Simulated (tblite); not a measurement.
C2HO2 (SMILES O=[C]C=O), doublet, at a GFN2-xTB geometry; GFN1-xTB (tblite).

Here is a job for tblite.
```
$ tblite run mol.xyz --method gfn1 --charge 0 --spin 1 --guess eeq --json tblite.json --no-restart

# file mol.xyz
5

C      0.30015245     0.57654307    -0.00320973
C     -0.04616333    -0.74099440     0.01074143
O      0.81661887     1.61515168    -0.00946412
O     -1.12307586    -1.33031135    -0.00098104
H      0.92772123    -1.29201474     0.03837103
```

The log (banner, timings and long lists left out):

```
xTB calculator
 | screened Coulomb repulsion
 | Coulomb electrostatics
 |  * isotropic Klopman-Ohno-Mataga-Nishimoto electrostatics
 |  * onsite third-order electrostatics
 | DFT-D3(BJ) dispersion correction

halogen bonding energy    0.0000000000000E+00 Eh
repulsion energy          1.4316395288865E-01 Eh
dispersion energy        -9.7501692456696E-04 Eh
number of electrons       2.1000000000000E+01 e
integral cutoff           1.9731147476801E+01 bohr

------------------------------------------------------------
  cycle        total energy    energy error   density error
------------------------------------------------------------
      1     -13.91386234258  -1.4056051E+01   6.2559751E-01
      2     -14.03658153164  -1.2271919E-01   3.7861522E-01
      3     -14.04494253805  -8.3610064E-03   2.0265290E-01
      4     -14.05122708117  -6.2845431E-03   2.2306158E-02
      5     -14.05169349500  -4.6641384E-04   2.7846553E-03
      6     -14.05169779995  -4.3049497E-06   8.3651614E-04
      7     -14.05169856468  -7.6472887E-07   1.5676284E-04
      8     -14.05169858205  -1.7370910E-08   4.1660458E-05
      9     -14.05169858412  -2.0697097E-09   2.8277691E-05
     10     -14.05169858521  -1.0905943E-09   8.5477247E-08
------------------------------------------------------------

electronic energy        -1.4193887521179E+01 Eh
total energy             -1.4051698585214E+01 Eh

Post processing:
 | Mayer-Wiberg bond orders

[Info] JSON dump of results written to 'tblite.json'
```
